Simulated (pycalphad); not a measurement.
An equivalent pycalphad script:

```python
from pycalphad import Database, equilibrium, calculate, variables as v
import numpy as np
db = Database('COST507.tdb')
comps = ['TA', 'TI', 'VA']
phases = ['BCC_A2', 'HCP_A3', 'LIQUID']
eq = equilibrium(db, comps, phases, {v.X('TI'): 0.54, v.T: np.arange(3500, 499, -75), v.P: 101325, v.N: 1}, output=['HM', 'SM'])
```

Source of the numbers: pycalphad with the COST 507 light-alloy database (1999); pressure 1 atm. The database dates from 1999; later assessments differ in places, in temperatures and in the compounds included. Amounts are mole fractions of atoms. Diffusion is slow at the low end, where real alloys seldom reach equilibrium.

Results at three of the temperatures:

```
T = 2000.00 K, P = 101325 Pa, N = 1 mol of atoms
G = -140395 J/mol, H = 56529 J/mol, S = 98.46 J/(mol K)  (SER reference)
chemical potentials (J/mol): Ta -149356, Ti -132762
phase             fraction      x(Ta)      x(Ti)
BCC_A2              1.0000     0.4600     0.5400
```

```
T = 1400.00 K, P = 101325 Pa, N = 1 mol of atoms
G = -84652 J/mol, H = 37103 J/mol, S = 86.97 J/(mol K)  (SER reference)
chemical potentials (J/mol): Ta -92284, Ti -78151
phase             fraction      x(Ta)      x(Ti)
BCC_A2              1.0000     0.4600     0.5400
```

```
T = 725.00 K, P = 101325 Pa, N = 1 mol of atoms
G = -32201 J/mol, H = 13550 J/mol, S = 63.11 J/(mol K)  (SER reference)
chemical potentials (J/mol): Ta -36832, Ti -28256
phase             fraction      x(Ta)      x(Ti)
BCC_A2              0.5745     0.7845     0.2155
HCP_A3              0.4255     0.0219     0.9781
```

Changes of the phase set, refined by bisection:

```csv
T (°C),phases above,phases below
2201.0,liquid,bcc + liquid
2022.4,bcc + liquid,bcc
611.3,bcc,bcc + hcp
```

BCC_A2 is bcc; HCP_A3 is hcp.
